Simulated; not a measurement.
# A defect in a wire: armchair graphene nanoribbon (N = 4, H edges), vacancy of one C, part 4 of 5

Wanted: the relaxed defect and the transmission past it, beside the channels of the perfect wire.

DFT PBE, plane waves, PAW; relaxation of a wire's period (the session's first sound run).

So far. Step 2 (The relaxed wire): The cell's length comes to 4.324 Å with spin left out. Step 3 (The wire at its relaxed period): At the computed energy nearest the Fermi level there are 0 channels a spin; the gap is 2.46 eV.

**4. Relaxing the junction (continued)**

Level of this step: DFT PBE, plane waves, PAW; relaxation of a junction in a wire, ends held.

The steps of the relaxation:

```
step  energy less that of the first step (eV)  largest force component (eV/Å)
   1                                   0.0000                          2.5760
   2                                  -0.7699                          1.7557
   3                                  -1.5014                          1.7190
   4                                  -2.2982                          2.4059
   5                                  -3.1218                          1.5512
   6                                  -3.3666                          3.0455
   7                                  -3.5621                          1.0259
   8                                  -3.6488                          0.3609
   9                                  -3.7400                          0.2773
  10                                  -3.8546                          0.3872
  11                                  -3.9622                          0.7141
  12                                  -4.0637                          1.0578
  13                                  -4.2314                          1.7387
  14                                  -4.4991                          2.5651
  15                                  -4.9756                          3.1222
  16                                  -5.4807                          2.2768
  17                                  -5.5139                          3.4369
  18                                  -5.8594                          0.6131
  19                                  -5.8893                          0.2662
  20                                  -5.8271                          1.0862
  21                                  -5.9052                          0.0838
  22                                  -5.9069                          0.0452
```

Relaxation step 20 was tried and not accepted.

The atoms that moved most (Å):

```
atom     dx     dy      dz  length
 H42  2.219  1.493  -0.039   2.675
 C39  1.402  0.332   0.475   1.517
 H35  0.471  0.135   1.052   1.161
 C37  0.600  0.092   0.553   0.821
 H41  0.346  0.335   0.117   0.496
 C40  0.393  0.262  -0.083   0.480
 C43  0.299  0.308   0.027   0.430
 H36  0.339  0.012  -0.199   0.393
```

Numbers from this step:

```yaml
energy_at_zero_smearing: -14239.8790 eV
```

The largest force component on a free atom ends at 0.045 eV/Å, under the limit of 0.07.  3 atoms of the wire itself, hydrogen apart, moved by over 0.45 Å, up to 1.52 Å.

**5. Transmission between the leads**

This step: DFT PBE, plane waves, PAW; transmission of a junction in a wire.

The cell is now read as a scatterer between two semi-infinite leads, named by two sites one period apart. The scattering states in its self-consistent potential are matched to the leads' states at each energy. One point across is taken, as for a wire in vacuum.

The input, input.yaml:

```yaml
crystal:
  lattice:
    - [12.543, 0.0, 0.0]
    - [0.0, 7.0, 0.0]
    - [0.0, 0.0, 30.2674502575]
  atoms:
    - { symbol: C, position: [0.354757898, 0.5, 0.001179638] }
    - { symbol: C, position: [0.548978844, 0.5, 0.999903585] }
    - { symbol: C, position: [0.354757898, 0.5, 0.046439409] }
    - { symbol: C, position: [0.548978844, 0.5, 0.047715463] }
    - { symbol: H, position: [0.72172716, 0.5, 0.055671512] }
    - { symbol: H, position: [0.278237967, 0.5, 0.063376107] }
    - { symbol: C, position: [0.450986283, 0.5, 0.071332157] }
    - { symbol: C, position: [0.645207229, 0.5, 0.07260821] }
    - { symbol: C, position: [0.450986283, 0.5, 0.119144034] }
    - { symbol: C, position: [0.645207229, 0.5, 0.117867981] }
    - { symbol: H, position: [0.278237967, 0.5, 0.127100083] }
    - { symbol: H, position: [0.72172716, 0.5, 0.134804679] }
    - { symbol: C, position: [0.354757898, 0.5, 0.144036781] }
    - { symbol: C, position: [0.548978844, 0.5, 0.142760728] }
    - { symbol: C, position: [0.354757898, 0.5, 0.189296552] }
    - { symbol: C, position: [0.548978844, 0.5, 0.190572605] }
    - { symbol: H, position: [0.72172716, 0.5, 0.198528655] }
    - { symbol: H, position: [0.278237967, 0.5, 0.20623325] }
    - { symbol: C, position: [0.450986283, 0.5, 0.214189299] }
    - { symbol: C, position: [0.645207229, 0.5, 0.215465353] }
    - { symbol: C, position: [0.450986283, 0.5, 0.262001177] }
    - { symbol: C, position: [0.645207229, 0.5, 0.260725123] }
    - { symbol: H, position: [0.278237967, 0.5, 0.269957226] }
    - { symbol: H, position: [0.72172716, 0.5, 0.277661822] }
    - { symbol: C, position: [0.3559255322, 0.5008043954, 0.288400101] }
    - { symbol: C, position: [0.5491220508, 0.4987983508, 0.2861244331] }
    - { symbol: C, position: [0.3597876441, 0.5030043597, 0.3348505571] }
    - { symbol: C, position: [0.5522572248, 0.4978273238, 0.3342751184] }
    - { symbol: H, position: [0.7267432472, 0.479250466, 0.3351452416] }
    - { symbol: H, position: [0.2839265249, 0.505169784, 0.3526577923] }
    - { symbol: C, position: [0.4568024615, 0.5028438969, 0.3603624554] }
    - { symbol: C, position: [0.6554408128, 0.4924075436, 0.3552796902] }
    - { symbol: C, position: [0.4692696672, 0.5084449321, 0.4106724831] }
    - { symbol: C, position: [0.6687282374, 0.5037861483, 0.3997555345] }
    - { symbol: H, position: [0.3157513532, 0.5192928201, 0.4475800033] }
    - { symbol: H, position: [0.7487539234, 0.5017761452, 0.413943058] }
    - { symbol: C, position: [0.402574736, 0.5130976245, 0.4480196263] }
    - { symbol: C, position: [0.5787442862, 0.5167757756, 0.4278040494] }
    - { symbol: C, position: [0.4689067497, 0.5545562167, 0.4906921242] }
    - { symbol: C, position: [0.5803508511, 0.5374151286, 0.473535972] }
    - { symbol: H, position: [0.749342609, 0.5478695899, 0.4880943874] }
    - { symbol: H, position: [0.4551878799, 0.713257633, 0.4906494569] }
    - { symbol: C, position: [0.6690404408, 0.5440374509, 0.5020607274] }
    - { symbol: C, position: [0.4598729912, 0.5141338456, 0.5420577941] }
    - { symbol: C, position: [0.6568709849, 0.5406220999, 0.5470410154] }
    - { symbol: H, position: [0.2881841887, 0.4911116548, 0.5484760786] }
    - { symbol: H, position: [0.7286406636, 0.5490526548, 0.567122636] }
    - { symbol: C, position: [0.3638250171, 0.4985335183, 0.566344357] }
    - { symbol: C, position: [0.5547682276, 0.5219306956, 0.5683801709] }
    - { symbol: C, position: [0.3595164295, 0.4926707176, 0.6126556525] }
    - { symbol: C, position: [0.5505820587, 0.5116413429, 0.6167990331] }
    - { symbol: H, position: [0.7230969187, 0.5150192331, 0.6272783406] }
    - { symbol: H, position: [0.2806425339, 0.4800081552, 0.6276345611] }
    - { symbol: C, position: [0.4514849057, 0.501178045, 0.6402894366] }
    - { symbol: C, position: [0.6452780322, 0.5113372498, 0.643192409] }
    - { symbol: C, position: [0.4507011982, 0.4995495924, 0.6895371935] }
    - { symbol: C, position: [0.6445973376, 0.504293153, 0.6885734026] }
    - { symbol: H, position: [0.2780174557, 0.5007550306, 0.6984020451] }
    - { symbol: H, position: [0.7216596641, 0.5032756354, 0.7052472596] }
    - { symbol: C, position: [0.354757898, 0.5, 0.715465353] }
    - { symbol: C, position: [0.548978844, 0.5, 0.714189299] }
    - { symbol: C, position: [0.354757898, 0.5, 0.760725123] }
    - { symbol: C, position: [0.548978844, 0.5, 0.762001177] }
    - { symbol: H, position: [0.72172716, 0.5, 0.769957226] }
    - { symbol: H, position: [0.278237967, 0.5, 0.777661822] }
    - { symbol: C, position: [0.450986283, 0.5, 0.785617871] }
    - { symbol: C, position: [0.645207229, 0.5, 0.786893924] }
    - { symbol: C, position: [0.450986283, 0.5, 0.833429748] }
    - { symbol: C, position: [0.645207229, 0.5, 0.832153695] }
    - { symbol: H, position: [0.278237967, 0.5, 0.841385797] }
    - { symbol: H, position: [0.72172716, 0.5, 0.849090393] }
    - { symbol: C, position: [0.354757898, 0.5, 0.858322496] }
    - { symbol: C, position: [0.548978844, 0.5, 0.857046442] }
    - { symbol: C, position: [0.354757898, 0.5, 0.903582266] }
    - { symbol: C, position: [0.548978844, 0.5, 0.90485832] }
    - { symbol: H, position: [0.72172716, 0.5, 0.912814369] }
    - { symbol: H, position: [0.278237967, 0.5, 0.920518964] }
    - { symbol: C, position: [0.450986283, 0.5, 0.928475014] }
    - { symbol: C, position: [0.645207229, 0.5, 0.929751067] }
    - { symbol: C, position: [0.450986283, 0.5, 0.976286891] }
    - { symbol: C, position: [0.645207229, 0.5, 0.975010838] }
    - { symbol: H, position: [0.278237967, 0.5, 0.98424294] }
    - { symbol: H, position: [0.72172716, 0.5, 0.991947536] }
kpoints:
  mp_grid: { grid: [1, 1, 3] }
scf:
  occupations: { method: fermi_dirac, width: 0.05 }
hamiltonian:
  xc: pbe
output:
  transmission:
    e_range: [-1.5, 1.5]
    de: 0.05
    kmesh: [1, 1]
    reduced_basis: true
    leads: [[71, 0]]
  dos: { projected: true, e_range: [-4, 3] }
  write_potential: true
  write_density: true
  volumetric_format: npy
  elf: true
basis:
  ecutwfc: "340 eV"
```

Started as:

```bash
$ dft run input.yaml --threads 4 --pin off --max-ram 16384MiB --backend cpu --events-out ev --progress --plain --runs-dir out
```

Numbers of over 12 decimals in the logs are rounded to 6 here.

The log of the run:

```text
[...]
Crystal: 83 atoms, lattice volume = 2657.512 Å³
Basis set: ecut = 340 eV, 37915 PW (Γ)
Bands: 207, of which v1, the nominal top of the filled ones, is band 124 counted from 1 (123 counted from 0)
Symmetry: 1 space group operations
[...]
k-points: 2 of 3 (time reversal used)
[...]
SCF iter   1: F=—  HF=-14239.909632 eV  |F-HF|=—  |Δ(HF+E_count)|=         —  Δρ=3.07e-3  dr2=3.57e-1  ethr=1.77e-3  ⟨swp⟩=6.0  Hψ=1877  notcnv=0  defer=115
[...]
SCF iter  10: F=-14239.874856 eV  HF=-14239.874856 eV  |F-HF|=3.37e-9  |Δ(HF+E_count)|=   8.62e-8  Δρ=1.07e-6  dr2=2.43e-8  ethr=4.03e-11  ⟨swp⟩=27.5  Hψ=3568  notcnv=0
SCF 1 converged in 10 iterations: F = -14239.874856 eV  dr2 = 2.43e-8
[...]
transmission: 34 of 204 steps passed
transmission: 68 of 204 steps passed
[...]
transmission: 204 of 204 steps passed
WARN: The output density's exchange-correlation potential varies sharply where the density is thin. Do not read a vacuum level from v_tot or v_xc, or from such a field of the output density. On a cell that repeats whose density bears no net charge and no dipole along the vacuum's axis use v_es (v_loc + v_h of the components); under efield.dipole_correction with no amplitude use v_es + v_field, which holds any externa [...]
SCF converged after 10 iterations
Free energy (F): -14239.874856 eV
[...]
Internal energy: -14239.874855 eV  (E = F + TS)
E sigma→0 (E₀):  -14239.874855 eV
Entropy (-TS):   -0.000001 eV (-0.000 meV/atom)
Fermi energy:    -1.593469 eV
[...]
--- Band table (eV) ---
  k-point 0: bands = [... 120 lower, -3.2050, -3.0678, -2.9864, -2.3439, -0.8401, -0.4037, -0.2881, -0.2054, ... 79 higher]
  k-point 1: bands = [... 120 lower, -3.2468, -3.1545, -2.9563, -2.3433, -0.8450, -0.3365, -0.2715, -0.1932, ... 79 higher]
--- Transmission ---
  basis      : 625 plane waves across, 34 finite elements along
  points     : 1, standing for a mesh of 1 x 1
[...]
crystal 0  : C8H4, at the sites [71, 0], period 4.3239 Å, over 17.30 Å; its Hamiltonian steps by up to 34.7 meV: too much for a lead, lay more layers or, if its atoms are ordered, name the step of that order
[...]
channels       : 0.000000e0 a spin
[...]
slowest decay  : 0.1651 /Å at (0.0000, 0.0000)
  junction   : crystal 0 to crystal 0, 1.10 to 27.04 Å
    transmission   : 0.000000e0 a spin
    error estimate : 0.000000e0 a spin from the reduction of the transverse basis, at the most 1.281251e-4 at 1.250000 eV
[...]
```

Wall time 2.1 min (4 threads of Arm Neoverse V2, shared host); peak memory 3.3 GiB.

This step gave:

| Property | Result |
| --- | --- |
| transmission at the energy nearest the Fermi level, one spin | 0 |
| step of the lead's Hamiltonian | 34.7 meV |
| slowest decay in the lead at the energy nearest the Fermi level | 0.1651 Å⁻¹ |

The transmission, one spin by energy, zero at the Fermi level:

energy (eV), transmission, one spin and a bar:
```
    -1.50      0.675 #####################
    -1.40      0.306 ##########
    -1.35      0.139 ####
    -1.25      0.000 
    -1.20      0.000 
    -1.10      0.000 
    -1.00      0.000 
    -0.95      0.000 
    -0.85      0.000 
    -0.75      0.000 
    -0.70      0.000 
    -0.60      0.000 
    -0.55      0.000 
    -0.45      0.000 
    -0.35      0.000 
    -0.30      0.000 
    -0.20      0.000 
    -0.10      0.000 
    -0.05      0.000 
     0.00      0.000 
     0.05      0.000 
     0.10      0.000 
     0.20      0.000 
     0.30      0.000 
     0.35      0.000 
     0.45      0.000 
     0.55      0.000 
     0.60      0.000 
     0.70      0.000 
     0.75      0.000 
     0.85      0.000 
     0.95      0.000 
     1.00      0.000 
     1.10      0.000 
     1.20      0.808 #########################
     1.25      0.922 #############################
     1.35      0.907 ############################
     1.40      0.928 #############################
     1.50      0.963 ##############################
```

Table of open channels of the lead, one spin by energy, zero at the Fermi level:

```
energy (eV)  open channels of the lead, one spin
      -1.50                                    2
      -1.35                                    1
      -1.20                                    0
      -1.05                                    0
      -0.95                                    0
      -0.80                                    0
      -0.65                                    0
      -0.50                                    0
      -0.35                                    0
      -0.20                                    0
      -0.05                                    0
       0.00                                    0
       0.05                                    0
       0.20                                    0
       0.35                                    0
       0.50                                    0
       0.65                                    0
       0.80                                    0
       0.95                                    0
       1.05                                    0
       1.20                                    1
       1.35                                    2
       1.50                                    2
```

Projected DOS an atom over height of the atomic layer and energy from the Fermi level.  broadened by a Gaussian of 0.15 eV, since few k-points sample the long cell.

Ten even steps from '0' (0.000 states/eV) to '9' (0.433 states/eV), each cell a mean:
```
9565554524112111232294555555653
4222221111101111121052222222221
0000000011313733402001000000000
0000000010212522302000000000000
0000000000000000000000000000000
0000000000000000000000000000000
0000000000000000000000000000000
0000000000000100000000000000000
0000000010416950502000000000000
0000000010305740401000000000000
1000000000000000000010000000000
7333332312001000011062333333332
6443535434112111132184353434443
5323224334122211232253233232332
4223132243122211233233223232221
2222231132132211233322212222221
3221331232232212233322312212222
5222212321342212233232321222121
2232213312453222233252232332321
5544444434754222233273343444433
6445565677756223435475545444443
8453233566646235867683433444444
```
Columns: height of the atomic layer (Å) from 0.0357 to 30.1 (not evenly spaced); rows upwards: energy from the Fermi level (eV) from -3.98 to 1.47.

Valence density in the ca plane at fractional y = 0.517, with atoms of C and H within 0.2 Å of it. It is the smooth field of the valence electrons, not physical close to the nuclei.

Ten even steps from '0' (0.0 e/Å³) to '9' (1.9 e/Å³), each cell a mean:
```
00000000000000000000000000000000000000000000
00000000000000000000000000000000000000000000
00000000000000000000000000000000000000000000
00000000000000000000000000000000000000000000
00000000000000000000000000000000000000000000
10001100001100001100001100011100025310013420
30016731125730016631125730036432368510014753
30015976579730015976579720026888998410014888
31015999999731015999999721126988789742247977
64358964358964358964358964358842237998889631
99899731125999899731125998899731026987788520
75569952237975569852237975468863358852247642
41126987789831126987789731125998789963358876
41126987789841126987789842126986456898876544
86679842236986679842236986679842111379842111
99999720014999999620014899899731000149620000
64347830016863348830016853237841000026410000
20013520014420013520014420002420000000000000
00000000000000000000000000000000000000000000
00000000000000000000000000000000000000000000
00000000000000000000000000000000000000000000
00000000000000000000000000000000000000000000
00000000000000000000000000000000000000000000
00000000000000000000000000000000000000000000
```
Columns run along c (16.0 Å, from fractional 0.00 to 0.53 of the cell), rows up along a (12.5 Å). Atoms in or near the plane, at fractional coordinates: C at (0.00, 0.35), C at (0.05, 0.35), C at (0.05, 0.55), H at (0.06, 0.72), H at (0.06, 0.28), C at (0.07, 0.45), C at (0.07, 0.65), C at (0.12, 0.45), C at (0.12, 0.65), H at (0.13, 0.28), H at (0.13, 0.72), C at (0.14, 0.35), C at (0.14, 0.55), C at (0.19, 0.35) and more.

ELF in the ca plane at fractional y = 0.517, with atoms of C and H within 0.2 Å of it. It is the smooth field of the valence electrons, not physical close to the nuclei.

Ten even steps from '0' (0.00 × 1e-1) to '9' (9.98 × 1e-1), each cell a mean:
```
00000000000000000000000000000000000000000000
00000000000000000000000000000000000000000000
00000000000000000000001000001100000000000000
00001100001100011000047610026630000110001100
40037720016720157300289950079971005751037620
82179961059971399720499981299983049993189950
93289973269982499854589960179975469993299972
72168856657861278558625630046437845861178756
41136327833641147447648854468757735741156228
65558865558865558853257438725742368755568855
27832641036327832641047547646630155148713530
56657853358756657864457852268754578656558743
51147537744741136426851453474378525521256448
52147537744752247646865874698677557632367458
46656863358746745863224653465322377458557743
27833641036426843662001589962000376358525520
75569982179975469997201799982004999854589950
72169993289982149999400699981006999820499960
50039971169961028998300167730005999500289830
10004520025520002674000001100001564100035300
00000000000100000110000000000000000000000000
00000000000000000000000000000000000000000000
00000000000000000000000000000000000000000000
00000000000000000000000000000000000000000000
```
Columns run along c (16.0 Å, from fractional 0.15 to 0.68 of the cell), rows up along a (12.5 Å). Atoms in or near the plane, at fractional coordinates: C at (0.19, 0.35), C at (0.19, 0.55), H at (0.20, 0.72), H at (0.21, 0.28), C at (0.21, 0.45), C at (0.22, 0.65), C at (0.26, 0.45), C at (0.26, 0.65), H at (0.27, 0.28), H at (0.28, 0.72), C at (0.29, 0.36), C at (0.29, 0.55), C at (0.33, 0.36), C at (0.33, 0.55) and more.

(Continued in part 5 of 5.)

[Logs are printed without paths, hosts, clocks, repeated set-up lines and the standing remarks that a program may print on its own settings, such as how far it seeks lower states.]

[Hosts, paths, dates, database ids (printed as entryN), source tags and the programs' standing remarks are cut or masked in the printed files.]
